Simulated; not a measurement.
# HgTe: a form to analyse

```cif
data_Hg2Te2
_chemical_formula_sum 'Hg2 Te2'
_space_group_name_H-M_alt 'P63mc'
_space_group_IT_number 186
_space_group_name_Hall 'P 6c -2c'
_cell_length_a 4.69713
_cell_length_b 4.69713
_cell_length_c 7.71076
_cell_angle_alpha 90.000
_cell_angle_beta 90.000
_cell_angle_gamma 120.000
loop_
_atom_site_label
_atom_site_type_symbol
_atom_site_symmetry_multiplicity
_atom_site_Wyckoff_symbol
_atom_site_fract_x
_atom_site_fract_y
_atom_site_fract_z
_atom_site_occupancy
Hg1 Hg 2 b 0.66667 0.33333 0.99998 1
Te1 Te 2 b 0.33333 0.66667 0.12522 1
```

Task: List the strongest reflections for neutron radiation (λ = 1.5401 Å).

Result: Simulated powder pattern, neutron, λ = 1.5401 Å (kinematic, ideal powder, no thermal factors, coherent scattering alone; the 30 strongest lines at most, above 1 %, up to 2θ = 90°):

```tsv
2θ (°)	d (Å)	I/Imax (%)	hkl
21.82	4.068	64	(1 0 -1 0)
23.04	3.855	43	(0002)
24.72	3.598	80	(1 0 -1 1)
31.95	2.798	35	(1 0 -1 2)
38.28	2.349	88	(1 1 -2 0)
41.51	2.173	100	(1 0 -1 3)
44.49	2.034	17	(2 0 -2 0)
45.15	2.006	75	(1 1 -2 2)
46.10	1.967	25	(2 0 -2 1)
50.69	1.799	15	(2 0 -2 2)
52.47	1.742	3.5	(1 0 -1 4)
57.74	1.595	58	(2 0 -2 3)
60.11	1.537	21	(2 1 -3 0)
61.42	1.508	32	(2 1 -3 1)
62.24	1.490	11	(1 1 -2 4)
64.55	1.442	48	(1 0 -1 5)
65.26	1.428	21	(2 1 -3 2)
69.21	1.356	34	(3 0 -3 0)
71.41	1.319	85	(2 1 -3 3)
73.63	1.285	5.9	(0006)
74.03	1.279	35	(3 0 -3 2)
77.61	1.229	38	(2 0 -2 5)
77.86	1.225	8.4	(1 0 -1 6)
79.68	1.202	3.9	(2 1 -3 4)
81.95	1.174	28	(2 2 -4 0)
86.08	1.128	13	(3 1 -4 0)
86.16	1.127	30	(1 1 -2 6)
86.55	1.123	30	(2 2 -4 2)
87.23	1.116	21	(3 1 -4 1)
87.95	1.109	7.2	(3 0 -3 4)
```

Relaxed structure: PBE, not spin-polarised, no dispersion term. The cell is a decorated prototype, which may or may not be a known phase. (spglib and pymatgen; tolerance 0.01 Å.)
